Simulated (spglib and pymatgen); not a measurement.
An unreduced description of a crystal follows.

```yaml
crystal:
  lattice:
    - [-2.17180, -1.10034, -1.73708]
    - [-1.50547, -9.20512, 5.13845]
    - [-2.18295, -7.35322, 7.38710]
  atoms:
    - { symbol: Cr, position: [0.19443, 0.97621, 0.94001] }
    - { symbol: Cr, position: [0.69443, 0.97621, 0.44001] }
    - { symbol: Na, position: [0.94443, 0.47621, 0.19001] }
    - { symbol: Na, position: [0.44443, 0.47621, 0.69001] }
    - { symbol: O, position: [0.06083, 0.24341, 0.07361] }
    - { symbol: O, position: [0.32803, 0.70901, 0.80641] }
    - { symbol: O, position: [0.56083, 0.24341, 0.57361] }
    - { symbol: O, position: [0.82803, 0.70901, 0.30641] }
```

Q: What is the symmetry of this crystal? Give space group, standard cell and sites.

A: Trigonal, point group -3m, Pearson symbol hR4; the primitive cell holds 4 atoms. Sites, in one of the equivalent choices of origin:

Space group R-3m, hexagonal axes (No. 166); a = b = 2.991 Å, c = 15.762 Å, α = β = 90.00°, γ = 120.00°

```json
[
 {"atom": "Na", "site": "3b", "symmetry": "-3m", "x": "0.0000", "y": "0.0000", "z": "0.5000"},
 {"atom": "Cr", "site": "3a", "symmetry": "-3m", "x": "0.0000", "y": "0.0000", "z": "0.0000"},
 {"atom": "O", "site": "6c", "symmetry": "3m", "x": "0.0000", "y": "0.0000", "z": "0.2672"}
]
```

Structure: Materials Project mp-578604, relaxed with DFT. Worked out with spglib and pymatgen to 0.01 Å.
